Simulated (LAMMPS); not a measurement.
MD of Au (fcc) with 75 % of Au sites Pd at zero pressure over temperature, 4000 atoms; each row names its start.

Model: classical MD, pair style eam, the elements' _u3.eam files (universal-3 set of Foiles, Baskes and Daw), run in LAMMPS.

```
T (K), start                                 state                    volume                  enthalpy  first peak of g(r), Au-Pd  coordination number of Au by Pd                        D(Au)                        D(Pd)
-------------  -----------------------------------  ------------------------  ------------------------  -------------------------  -------------------------------  ---------------------------  ---------------------------
300, crystal   crystal; no diffusion seen in 30 ps  15.3851 ± 0.0001 Å³/atom  -3.8630 ± 0.0001 eV/atom         2.78 Å, height 7.5          9.0 (counted to 3.34 Å)                            -                            -
1190, crystal  crystal; no diffusion seen in 30 ps  15.9377 ± 0.0005 Å³/atom  -3.6127 ± 0.0002 eV/atom         2.77 Å, height 3.6          9.3 (counted to 3.50 Å)                            -                            -
1620, melt                                  liquid    16.866 ± 0.002 Å³/atom  -3.3558 ± 0.0004 eV/atom         2.69 Å, height 2.6         10.0 (counted to 3.78 Å)  (3.50 ± 0.08) × 10^-5 cm²/s  (3.80 ± 0.03) × 10^-5 cm²/s
1960, melt                                  liquid    17.258 ± 0.002 Å³/atom  -3.2443 ± 0.0004 eV/atom         2.67 Å, height 2.4          9.8 (counted to 3.78 Å)    (5.8 ± 0.1) × 10^-5 cm²/s  (6.22 ± 0.06) × 10^-5 cm²/s
2390, melt                                  liquid    17.769 ± 0.004 Å³/atom  -3.1091 ± 0.0006 eV/atom         2.65 Å, height 2.2          9.9 (counted to 3.86 Å)    (9.4 ± 0.2) × 10^-5 cm²/s    (9.6 ± 0.2) × 10^-5 cm²/s
```

Caution (rows 300, crystal; 1190, crystal): the random arrangement on this lattice is imposed, and need not be a phase that exists in equilibrium.

Caution (rows 1190, crystal; 1620, melt; 1960, melt; 2390, melt): a run this short can hold a crystal over, or a liquid under, the potential's own melting point, which these runs don't give.

States go by the mean squared displacement: a species diffuses where it passes 1.5 Å², still rises and gives D over 1e-6 cm²/s; a crystal has left its structure where atoms lie 0.35 Å off their sites on average or a cubic box changes its shape by 3 %, or the axial ratios of another lie 8 % off the starting cell's, which the potential's own relaxation can also do.

Errors of D are the spread over four groups of atoms in one short run; a floor of about 5 %, a picked value, is safer.

Errors shown are sampling errors alone.
